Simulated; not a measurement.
DFT, PBE, plane waves, the program's default PAW files: unreconstructed Ge(100) slab of 8 layers, 1x1, N adatom, atoms displaced (Ge8N), unrelaxed, 9 atoms. Basis and mesh were picked for this test and aren't claimed converged.

| Item | Result |
|---|---|
| cell | 4.00, 4.00, 21.50 Å; 90, 90, 90° |
| distance to the nearest atom | 2.03 to 2.45 Å |
| task | single point |
| k mesh | 6×6×1 |
| hamiltonian.xc | pbe |
| kind of files | paw |
| scf.occupations.method | fermi_dirac |
| scf.occupations.width | 0.1 eV |
| output.forces | true |
| binding of workers (--pin) | off |
| k-point pools (--kpoint-pools) | 1 |
| memory maximum (--max-ram) | 8GiB |
| accuracy | medium (default) |
| basis.precision | auto (default) |
| basis.xc_grid | 2 (default) |
| scf.eigensolver.kind | auto (default) |
| scf.convergence.dr2_threshold | 1e-07 (default) |
| scf.lower_state_search | light (default) |
| k-points after symmetry | 20 |
| bands at the start | 68 |
| electrons | 117 |
| plane waves at Γ | 6719 |
| cutoff (eV) | 420 |
| FFT grid | 27×27×144 |
| symmetry operations | 1 |

One run each.

All on 4 threads. Base settings, kept where nothing else is said: scf.mixing.algorithm = auto (default), scf.mixing.preconditioner = auto (default), scf.algorithm = auto (default) (scf.mixing.beta, scf.mixing.ndim, scf.mixing.q_tf not set). The settings tried:…
- scf.mixing.algorithm = msr1
- scf.mixing.preconditioner = local_kerker
- scf.mixing.algorithm = anderson
- scf.mixing.ndim = 16
- scf.mixing.algorithm = broyden, scf.mixing.beta = 0.3
- scf.mixing.preconditioner = ldos
- scf.mixing.preconditioner = kerker
- scf.mixing.algorithm = anderson, scf.mixing.ndim = 4
- scf.mixing.algorithm = broyden, scf.mixing.beta = 0.7
- scf.mixing.algorithm = broyden, scf.mixing.beta = 0.1
- scf.mixing.preconditioner = none
- scf.mixing.algorithm = broyden, scf.mixing.preconditioner = kerker, scf.mixing.q_tf = 1.5 1/Å
- scf.mixing.ndim = 4
- scf.mixing.algorithm = broyden, scf.mixing.beta = 1
- scf.mixing.algorithm = broyden, scf.mixing.preconditioner = kerker
- the base settings
- scf.mixing.algorithm = broyden, scf.mixing.preconditioner = kerker, scf.mixing.q_tf = 0.5 1/Å
- scf.mixing.algorithm = anderson, scf.mixing.ndim = 16
- scf.mixing.algorithm = broyden, scf.mixing.preconditioner = none
- scf.algorithm = direct_min
- scf.mixing.algorithm = broyden
- scf.mixing.preconditioner = kerker_dos
- scf.mixing.algorithm = anderson, scf.mixing.ndim = 1

Task: Name the extremes by SCF iterations (all cycles of the run, searches included): fewest, most, and any that don't converge.

Result: Fewest SCF iterations (all cycles of the run, searches included): scf.algorithm = direct_min (7). Most among those that reach the base run's result: scf.mixing.preconditioner = kerker (31); scf.mixing.algorithm = broyden, scf.mixing.preconditioner = kerker (29). No count from: scf.mixing.algorithm = anderson, scf.mixing.ndim = 1 (unfinished when stopped at the time that we allowed, after 29 SCF iterations (all cycles of the run, searches included)). All the others converged.

```tsv
setting	SCF iterations (all cycles of the run, searches included)	applications of H to a band	end
scf.algorithm = direct_min	7	128687	converged
scf.mixing.algorithm = broyden, scf.mixing.beta = 0.7	11	27490	converged
scf.mixing.ndim = 16	11	24109	converged
scf.mixing.algorithm = broyden	12	27770	converged
scf.mixing.algorithm = anderson	12	27782	converged
scf.mixing.algorithm = broyden, scf.mixing.beta = 1	12	27770	converged
scf.mixing.algorithm = anderson, scf.mixing.ndim = 16	12	27778	converged
the base settings	13	25521	converged
scf.mixing.algorithm = msr1	13	25521	converged
scf.mixing.preconditioner = ldos	13	25521	converged
scf.mixing.algorithm = anderson, scf.mixing.ndim = 4	13	35861	converged
scf.mixing.ndim = 4	13	29170	converged
scf.mixing.algorithm = broyden, scf.mixing.beta = 0.3	14	28485	converged
scf.mixing.preconditioner = none	15	52115	converged
scf.mixing.algorithm = broyden, scf.mixing.preconditioner = none	15	53286	converged
scf.mixing.preconditioner = local_kerker	16	33687	converged
scf.mixing.algorithm = broyden, scf.mixing.preconditioner = kerker, scf.mixing.q_tf = 0.5 1/Å	16	31832	converged
scf.mixing.algorithm = broyden, scf.mixing.preconditioner = kerker, scf.mixing.q_tf = 1.5 1/Å	21	39377	converged
scf.mixing.preconditioner = kerker_dos	24	47765	converged
scf.mixing.algorithm = broyden, scf.mixing.beta = 0.1	25	47029	converged
scf.mixing.algorithm = broyden, scf.mixing.preconditioner = kerker	29	51378	converged
scf.mixing.preconditioner = kerker	31	56092	converged
```

An iteration's cost differs between solvers, so these counts don't give the time.

Keys are those of the program.
